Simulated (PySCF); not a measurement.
Computed shifts of a molecule C4H8Si, HF/pcSseg-1 (PySCF), GIAO, gas phase, equivalent atoms averaged, in ppm (number of nuclei): ²⁹Si: -30.1 (1). ¹³C: 148.0 (2), 143.0 (2). ¹H: 6.58 (4), 6.47 (2), 4.51 (2). References: ²⁹Si against TMS (σ = 393.8 ppm); ¹³C against TMS (σ = 192.6 ppm); ¹H against TMS (σ = 31.99 ppm), references at their B3LYP-D3(BJ)/def2-TZVP geometries, non-relativistic. The structure is a stationary point at ωB97X-D3(BJ)/def2-SVP. One conformer was computed; it need not be the lowest.

### Question
Pick the molecule that these values belong to.
A) CC#CC[SiH3]
B) C=CC(=C)[SiH3]
C) C=C[SiH2]C=C
D) C=C=C[SiH2]C

### Answer
C, C=C[SiH2]C=C
